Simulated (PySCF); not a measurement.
Gas-phase reaction: KCl + HCl → KH + 2 Cl

Method: PySCF energies plus ideal-gas RRHO corrections (1 bar). The comparison is the NASA 1993 polynomial table, which mixes measured and estimated data. † marks an energy on the PBE0/def2-TZVP geometry and frequencies; other levels use their own. CCSD(T) freezes the core. 6-31G* has spherical d functions here. Open shells (unrestricted): Cl (multiplicity 2, electronic degeneracy 6); the rest are closed-shell singlets. Spin-orbit splitting is ignored; it lowers the true energy and changes the entropy of Cl. For K the outer core is correlated in a valence basis, which is rough. CCSD(T) isn't extrapolated to the basis-set limit; its ΔH°(298 K) is 609.9 kJ in def2-SVP and 656.9 kJ in def2-TZVPP. The harmonic model lacks anharmonicity and excited electronic states, which grow with temperature; levels with a mode under 35 cm⁻¹ are left out. The table's entry may be an old estimate for KH (not checked at source). Warning, large T1 diagnostic: KH (CCSD(T)/def2-SVP†).

ΔH° and ΔS° at 298 K: table 673 kJ, 102 J/K; CCSD(T)/def2-SVP† 610 kJ, 109 J/K; HF/6-31G* 517 kJ, 108 J/K; PBE/def2-SVP 656 kJ, 109 J/K; PBE0/def2-SVP† 655 kJ, 109 J/K.

Question: With the heat capacities included, give log10 K at 500, 1000, 1200, 1400, 2000 K for each.

Answer: 
```
T (K)  table  CCSD(T)/def2-SVP†  HF/6-31G*  PBE/def2-SVP  PBE0/def2-SVP†
-----  -----  -----------------  ---------  ------------  --------------
500    -64.9              -58.0      -48.3         -62.8           -62.7
1000   -29.5              -26.0      -21.1         -28.3           -28.3
1200   -23.5              -20.6      -16.5         -22.6           -22.6
1400   -19.3              -16.7      -13.3         -18.4           -18.4
2000   -11.6               -9.8       -7.4         -11.0           -11.0
```
Ten kJ in ΔG° is worth 1.04 decades in K at 500 K and 0.26 at 2000 K. Holding ΔH° and ΔS° at their 298 K values would give -12.2 (table), -10.3 (CCSD(T)/def2-SVP†), -7.8 (HF/6-31G*) at 2000 K.
